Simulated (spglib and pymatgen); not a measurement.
Cs2Co3S4: a form to analyse

```
Cs2Co3S4
1.0
   -2.70687     5.44609     6.80706
    2.70687    -5.44609     6.80706
    2.70687     5.44609    -6.80706
Cs Co S
4 6 8
Direct
  0.62434   0.74413   0.36847
  0.37566   0.25587   0.63153
  0.87566   0.24413   0.11979
  0.12434   0.75587   0.88021
  0.49714   0.75000   0.74714
  0.50286   0.25000   0.25286
  0.00286   0.75000   0.25286
  0.99714   0.25000   0.74714
  0.75000   0.25000   0.50000
  0.25000   0.75000   0.50000
  0.95527   0.08073   0.37708
  0.04473   0.91927   0.62292
  0.70365   0.57819   0.62292
  0.29635   0.42181   0.37708
  0.54473   0.92181   0.12546
  0.45527   0.07819   0.87454
  0.79635   0.41927   0.87454
  0.20365   0.58073   0.12546
```

### Question
Compute the reciprocal basis b1, b2, b3 (a_i·b_j = 2π δ_ij).

### Answer
rows in 1/Å:
```
0.0000  0.5769  0.4615
1.1606  0.0000  0.4615
1.1606  0.5769  0.0000
```

Zone volume 0.6180 Å⁻³.

### Question
How many irreducible k-points remain of a Γ-centred 5×5×5 mesh, with time reversal?

### Answer
27 of 125.

Coordinates from mp-558911 of the Materials Project (computed, not measured). (spglib and pymatgen; tolerance 0.01 Å.)
